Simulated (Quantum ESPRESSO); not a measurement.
Field gradients of Rb2ScInF6 from PBE PAW (JTH datasets; density from pw.x of a modified build of Quantum ESPRESSO, gradients reconstructed from it by a script), 22.5 Ha, k-mesh 4×4×4 through Γ:

```
InRb2ScF6
1.0
    0.00000     4.66538     4.66538
    4.66538     0.00000     4.66538
    4.66538     4.66538     0.00000
Rb Sc In F
2 1 1 6
Direct
  0.75000   0.75000   0.75000
  0.25000   0.25000   0.25000
  0.00000   0.00000   0.00000
  0.50000   0.50000   0.50000
  0.78147   0.21853   0.21853
  0.21853   0.78147   0.78147
  0.21853   0.78147   0.21853
  0.78147   0.21853   0.78147
  0.21853   0.21853   0.78147
  0.78147   0.78147   0.21853
```
Geometry: a computed entry of the Materials Project; it was not checked against measured cells. It is Rb2ScInF6 in Fm-3m; whether this form has been observed was not checked. Stability against distortions was not tested. The run has no spin polarisation.

Vzz is the sum of three terms, each taken along its main axis: the smooth valence density, the ions (nucleus and frozen core) with the augmentation charges of all other spheres, and the all-electron minus smooth density in the atom's own sphere. The split hangs on the datasets.  Cores are frozen. Against all-electron runs on small test molecules, this scheme's |Vzz| missed by −6 to +4 % (−29 % in KF) on F.

| site | smooth valence density | ions and other spheres | own sphere | Vzz (a.u.) |
|---|---|---|---|---|
| F (atoms 5, 6, 7, 8, 9, 10) | -0.265 | 0.329 | [?] | [?] |

### Question
What belongs in the gaps?

### Answer

- F (atoms 5, 6, 7, 8, 9, 10), own sphere: 0.230
- F (atoms 5, 6, 7, 8, 9, 10), Vzz (a.u.): 0.294
